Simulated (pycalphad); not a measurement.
An equivalent pycalphad script:

```python
from pycalphad import Database, equilibrium, calculate, variables as v
import numpy as np
db = Database('COST507.tdb')
comps = ['MG', 'CR', 'VA']
phases = ['BCC_A2', 'HCP_A3', 'LIQUID']
eq = equilibrium(db, comps, phases, {v.X('CR'): 0.446, v.T: np.arange(1650, 349, -40), v.P: 101325, v.N: 1}, output=['HM', 'SM'])
```

CALPHAD calculation (pycalphad, COST 507 light-alloy database (1999)), 1 atm. No gas phase is included, though pure Mg would boil below 1650 K. The data set is of 1999 and partly superseded. Phase fractions are per mole of atoms. Kinetics are ignored, which matters at the lower temperatures.

Results at three of the temperatures:

```
T = 1410.00 K, P = 101325 Pa, N = 1 mol of atoms
G = -72520 J/mol, H = 38886 J/mol, S = 79.01 J/(mol K)  (SER reference)
chemical potentials (J/mol): Mg -80825, Cr -62205
phase             fraction      x(Mg)      x(Cr)
LIQUID              0.5542     0.9995   0.000455
BCC_A2              0.4458   4.44e-05     1.0000
```

```
T = 1170.00 K, P = 101325 Pa, N = 1 mol of atoms
G = -54334 J/mol, H = 30380 J/mol, S = 72.40 J/(mol K)  (SER reference)
chemical potentials (J/mol): Mg -60500, Cr -46675
phase             fraction      x(Mg)      x(Cr)
LIQUID              0.5540     0.9999   7.06e-05
BCC_A2              0.4460    4.9e-05     1.0000
```

```
T = 1130.00 K, P = 101325 Pa, N = 1 mol of atoms
G = -51461 J/mol, H = 29010 J/mol, S = 71.21 J/(mol K)  (SER reference)
chemical potentials (J/mol): Mg -57269, Cr -44248
phase             fraction      x(Mg)      x(Cr)
LIQUID              0.5540     1.0000    4.8e-05
BCC_A2              0.4460      5e-05     0.9999
```

Changes of the phase set, refined by bisection:

```tsv
T (K)	phases above	phases below
923.0	BCC_A2 + LIQUID	BCC_A2 + HCP_A3
```

BCC_A2 is bcc; HCP_A3 is hcp.
